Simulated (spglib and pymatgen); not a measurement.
Space group I4mm (No. 107); a = 3.8811 Å, b = 3.8811 Å, c = 11.6200 Å, α = 90.00°, β = 90.00°, γ = 90.00°

```csv
atom,site,symmetry,x,y,z
Sr,2a,4mm,0.0000,0.0000,0.9962
Fe,4b,2mm.,0.0000,0.5000,0.2564
P,2a,4mm,0.0000,0.0000,0.3447
As,2a,4mm,0.0000,0.0000,0.6462
```

### Question
How many optical modes are there at Γ, of which symmetry, and which show in IR and Raman spectra?

### Answer
Point group 4mm, 5 atoms in the primitive cell, 15 modes. Γ = 4A1 + B1 + 5E. Acoustic: A1 + E. IR active: 3A1 + 4E. Raman active: 3A1 + B1 + 4E. Silent: none. (Labels as in phonopy's character tables, standard setting.)

The structure is the DFT-relaxed one (GGA, GGA+U or r2SCAN) of Materials Project entry mp-1218282. Analysis: spglib and pymatgen, 0.01 Å.
